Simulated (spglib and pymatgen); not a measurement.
## Y(NiGe)2 structure problem

```
CELL_PARAMETERS angstrom
     -2.02351     2.02351     4.85139
      2.02351    -2.02351     4.85139
      2.02351     2.02351    -4.85139
ATOMIC_POSITIONS crystal
  Y  0.00000 0.00000 0.00000
  Ni 0.25000 0.75000 0.50000
  Ni 0.75000 0.25000 0.50000
  Ge 0.62937 0.62937 0.00000
  Ge 0.37063 0.37063 0.00000
```

Task: Write the same structure as an XYZ file.

Result: 
```xyz
5
Lattice="-2.0235 2.0235 4.8514 2.0235 -2.0235 4.8514 2.0235 2.0235 -4.8514" Properties=species:S:1:pos:R:3 pbc="T T T"
Y      0.0000     0.0000     0.0000
Ni     2.0235     0.0000     2.4257
Ni     0.0000     2.0235     2.4257
Ge     0.0000     0.0000     6.1066
Ge     0.0000     0.0000     3.5961
```

Coordinates from mp-5109 of the Materials Project (computed, not measured). Analysis: spglib and pymatgen, 0.01 Å.
